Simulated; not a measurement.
**Habitual settings against a tight run: TaW₃ (Fm-3m, 4 atoms in the cell)**

Self-consistent single point.

```
TaW3
1.0
    0.00000     3.13812     3.13812
    3.13812     0.00000     3.13812
    3.13812     3.13812     0.00000
Ta W
1 3
Cartesian
  0.00000   0.00000   0.00000
  1.56906   1.56906   1.56906
  4.70718   4.70718   4.70718
  3.13812   3.13812   3.13812
```

Method of the run: PBEsol, default PAW files made with PBE (plane waves).

Base settings: basis.ecutwfc = 420 eV; kpoints.mp_grid.grid = 9 9 9; hamiltonian.xc = pbesol; hamiltonian.pseudopotentials = {kind: paw} (the program's default PAW files); scf.occupations.method = fermi_dirac; scf.occupations.width = 0.05 eV.

Tight run (finer mesh or higher cutoff; not a proven limit): basis.ecutwfc: 420 eV → 590 eV; kpoints.mp_grid.grid: 9 9 9 → 13 13 13; scf.convergence.dr2_threshold: default (1e-07 eV) → 1e-09 eV. It gave Fermi level (on the code's own zero) 22.62 eV; pressure 12.34 GPa.

Quick runs, as changes from the base:
- A: the base itself
- B: kpoints.mp_grid.grid: 9 9 9 → 4 4 4; scf.occupations.method: fermi_dirac → gaussian; scf.occupations.width: 0.05 eV → 0.136 eV
- C: basis.ecutwfc: 420 eV → 250 eV; kpoints.mp_grid.grid: 9 9 9 → 1 1 1; scf.occupations.method: fermi_dirac → gaussian; scf.occupations.width: 0.05 eV → 0.2 eV
- D: basis.ecutwfc: 420 eV → 250 eV; kpoints.mp_grid.grid: 9 9 9 → 6 6 6; hamiltonian.xc: pbesol → lda; scf.occupations.method: fermi_dirac → methfessel_paxton; scf.occupations.width: 0.05 eV → 0.2 eV; scf.convergence.dr2_threshold: default (1e-07 eV) → 0.001 eV [LDA (PW92)]
- E: basis.ecutwfc: 420 eV → 295 eV; kpoints.mp_grid.grid: 9 9 9 → 8 8 8; scf.occupations.method: fermi_dirac → cold; scf.occupations.width: 0.05 eV → 0.272 eV

Energies are extrapolated to zero smearing width, which holds to low order in the width alone.

Dashes: energy of D, another energy zero.

† marks runs with another functional, U, potentials or spin treatment: their distance from the tight run is not a convergence error alone.

The count of work is k-points × plane waves × bands × iterations; it is no time. 

Pressures in the table are the program's without its Pulay estimate, at a fixed set of plane waves; the tight run's value above holds the estimate.

The starting cell comes from a database of computed structures (which also holds hypothetical and non-ambient phases and stackings), without a prior relaxation at this level. Its lattice was rescaled by a random factor within 2.5 % of one. Spin polarisation is off. In the base run, with a pressure of about 12 GPa the cell is away from its equilibrium volume at this level.

| run | energy less tight (meV/atom) | pressure less tight (GPa) | count of work / tight |
|---|---|---|---|
| A | -1.4 | -0.01 | 0.26 |
| B | 15.0 | 1.75 | 0.060 |
| C | 31.0 | -38.08 | 0.0037 |
| D† | – | -37.98 | 0.034 |
| E | 52.5 | -4.53 | 0.10 |

Among the runs at the tight run's level, the energy misses run from 1.4 to 52.5 meV/atom.

Left out of this page: 1 run of the series unsound by tests on forces, stress, charge or solver warnings.

Keys are those of the program.
